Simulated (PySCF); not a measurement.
Gas-phase reaction: 2 CHF + C₂H₅F ⇌ 3 HF + 2 C₂H₂ (acetylene)

Method: PySCF energies plus ideal-gas RRHO corrections (1 bar). † marks an energy on the PBE0/def2-TZVP geometry and frequencies; other levels use their own. CCSD(T) freezes the core. 6-31G* has spherical d functions here. All species are closed-shell singlets. CHF: computed as isolated molecules; such fragments, hydroxides, amides, oligomers or adducts are transient or little studied in the gas. CCSD(T) isn't extrapolated to the basis-set limit.

```tsv
level	ΔH°(298 K), kJ
BLYP/def2-TZVP†	-340
CCSD(T)/def2-TZVPP†	-362
HF/6-31G*	___
HF/def2-TZVP†	-277
PBE0/def2-QZVP†	___
PBE0/def2-SVP†	-240
ωB97M-V/def2-TZVP†	___
```

Problem. Some entries are withheld; supply them.

Solution. 
- HF/6-31G*, ΔH°(298 K), kJ: -166
- PBE0/def2-QZVP†, ΔH°(298 K), kJ: -335
- ωB97M-V/def2-TZVP†, ΔH°(298 K), kJ: -309
